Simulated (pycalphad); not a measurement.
Computed with pycalphad from the COST 507 light-alloy database (1999), at 1 atm. The database dates from 1999; later assessments differ in places, in temperatures and in the compounds included. Diffusion is slow at the low end, where real alloys seldom reach equilibrium.

Question: How does the equilibrium phase assembly of Al-58.9Mn (at.%) change on cooling from 1927 °C to 247 °C?

Answer: 
| T (°C) | phases above | phases below |
|---|---|---|
| 1249.5 | liquid | bcc + liquid |
| 1249.1 | bcc + liquid | hcp + liquid |
| 1214.5 | hcp + liquid | hcp |
| 929.5 | hcp | β-Mn + hcp |
| 870.5 | β-Mn + hcp | AL8MN5_D810 + β-Mn |
| 855.1 | AL8MN5_D810 + β-Mn | β-Mn |
Changes were sought between steps of 40 K, so a narrower field can be missed.

The hcp model here describes the intermediate ε phase of Al-Mn.
